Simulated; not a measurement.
holmium atom (Ho), quartet (core potentials on Ho); PBE/def2-SVP.

The program was given this input:
Input for the program:
```yaml
crystal:
  periodic: [false, false, false]
  atoms:
    - {symbol: Ho, position_ang: [0.00000000, 0.00000000, 0.00000000]}
basis:
  gaussian:
    orbitals: def2-SVP
    point_charges:
      - {charge: 0.5, position_ang: [2.3407, 0.0271, -1.8763]}
hamiltonian:
  xc: pbe
magnetization: {spin_polarized: true, initial_magnetization: 3}
```

The log (banner, timings and long lists left out):

```
Functional definition: PBE
basis functions trapped inside cores are left out: 1
638 factors; their error is unknown
mean field evaluation 1: about -25804.1594 eV, gradient 2.1e1 eV
mean field evaluation 2: about -25678.1463 eV, gradient 2.5e2 eV
mean field evaluation 4: about -25805.7428 eV, gradient 2.1e1 eV
mean field evaluation 8: about -25806.0059 eV, gradient 1.8e1 eV
mean field evaluation 16: about -25808.4943 eV, gradient 8.7e-4 eV
mean field evaluation 32: about -25808.4944 eV, gradient 4.6e-3 eV
mean field evaluation 64: about -25799.0006 eV, gradient 7.2e1 eV
mean field evaluation 96: about -25808.4944 eV, gradient 2.0e-3 eV
mean field evaluation 128: about -25808.4945 eV, gradient 7.7e-3 eV
mean field evaluation 160: about -25807.5429 eV, gradient 4.3e0 eV
mean field evaluation 192: about -25808.4943 eV, gradient 2.6e-3 eV
mean field evaluation 224: about -25808.5025 eV, gradient 3.7e-2 eV
mean field -25808.49440716 eV, -948.4446758374 hartree, gradient 9.6e-6 eV, S^2 3.752333; 10 other end points of the search recorded, 0 dependent functions left out
reference -25808.49444073 eV, -948.4446770711 hartree; 21, 18 occupied and 56, 59 virtual orbitals, 638 factors
Total energy: -25808.49444073 eV, -948.4446770711 hartree
```
